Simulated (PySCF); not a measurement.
Gas-phase reaction: Mo2O6 + 4 Cl → 2 MoO2Cl2 + 2 O

Method: PySCF energies plus ideal-gas RRHO corrections (1 bar). † marks an energy on the PBE0/def2-TZVP geometry and frequencies. MP2 freezes the core. Open shells (unrestricted): Cl (multiplicity 2, electronic degeneracy 6), O (multiplicity 3, electronic degeneracy 9); the rest are closed-shell singlets. Spin-orbit splitting is ignored; it lowers the true energy and changes the entropy of Cl, O. B3LYP is the form with VWN-RPA correlation. Mo: scalar-relativistic def2 core potential, no spin-orbit coupling. MP2 isn't extrapolated to the basis-set limit; its ΔH°(298 K) is -75.6 kJ in def2-SVP and -103.4 kJ in def2-TZVPP. The harmonic model lacks anharmonicity and excited electronic states, which grow with temperature; levels with a mode under 35 cm⁻¹ are left out. Soft modes under 120 cm⁻¹ make the harmonic entropy rough for Mo2O6, MoO2Cl2.

ΔH° and ΔS° at 298 K: B3LYP/def2-TZVP† -80 kJ, -56 J/K; M06-2X/def2-TZVP† -108 kJ, -56 J/K; MP2/def2-SVP† -76 kJ, -56 J/K; PBE/def2-TZVP† -80 kJ, -56 J/K.

Q: With the heat capacities included, give log10 K (1 bar) at 500, 800, 1000, 1800, 2500 K from B3LYP/def2-TZVP†, M06-2X/def2-TZVP†, MP2/def2-SVP†, PBE/def2-TZVP†.

A: 
```csv
T (K),B3LYP/def2-TZVP†,M06-2X/def2-TZVP†,MP2/def2-SVP†,PBE/def2-TZVP†
500,5.4,8.4,5.0,5.4
800,2.3,4.1,2.0,2.2
1000,1.2,2.7,1.0,1.2
1800,-0.8,0.0,-0.9,-0.8
2500,-1.5,-1.0,-1.6,-1.6
```
